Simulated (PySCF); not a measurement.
Gas-phase reaction: Al(CH₃)₃ + CH₃ → AlH(CH₃)₂ + C₂H₅

Method: PySCF energies plus ideal-gas RRHO corrections (1 bar). † marks an energy on the PBE0/def2-TZVP geometry and frequencies; other levels use their own. 6-31G* has spherical d functions here. Open shells (unrestricted): CH₃ (multiplicity 2), C₂H₅ (multiplicity 2); the rest are closed-shell singlets. AlH(CH₃)₂: computed as isolated molecules; such fragments, hydroxides, amides, oligomers or adducts are transient or little studied in the gas.

```json
[
 {"level": "HF/6-31G*", "ΔH°(298 K), kJ": "(withheld)"},
 {"level": "M06-2X/def2-TZVP†", "ΔH°(298 K), kJ": "(withheld)"},
 {"level": "PBE/def2-SVP", "ΔH°(298 K), kJ": "20"},
 {"level": "PBE0/def2-QZVP†", "ΔH°(298 K), kJ": "31"},
 {"level": "LDA/def2-TZVP†", "ΔH°(298 K), kJ": "23"}
]
```

### Question
Fill in the missing entries.

### Answer

- HF/6-31G*, ΔH°(298 K), kJ: 21
- M06-2X/def2-TZVP†, ΔH°(298 K), kJ: 40
